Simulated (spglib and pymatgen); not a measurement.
## PrEr₃ structure problem

This cell was written in a non-standard basis with a shifted origin.

```
CELL_PARAMETERS angstrom
     -3.63119     6.28940    -5.72151
      7.26237     0.00000     0.00000
     -3.63119    -6.28940     0.00000
ATOMIC_POSITIONS crystal
  Er 0.11720 0.91494 0.55265
  Er 0.61720 0.74401 0.21719
  Er 0.61720 0.25040 0.72358
  Er 0.61720 0.74401 0.72358
  Er 0.11720 0.40855 0.55265
  Er 0.11720 0.91494 0.05905
  Pr 0.61720 0.24614 0.22145
  Pr 0.11720 0.41281 0.05478
```

### Question
What is the symmetry of this crystal? Give space group, standard cell and sites.

### Answer
Hexagonal, point group 6/mmm, Pearson symbol hP8; the primitive cell holds 8 atoms. Sites, in one of the equivalent choices of origin:

Space group P6₃/mmc (No. 194); a = b = 7.2624 Å, c = 5.7215 Å, α = β = 90.00°, γ = 120.00°

```
atom  site  symmetry       x       y       z
----  ----  --------  ------  ------  ------
Pr      2d      -6m2  0.6667  0.3333  0.2500
Er      6h       mm2  0.1645  0.3291  0.2500
```

The structure is the DFT-relaxed one (GGA, GGA+U or r2SCAN) of Materials Project entry mp-1186525. (spglib and pymatgen; tolerance 0.01 Å.)
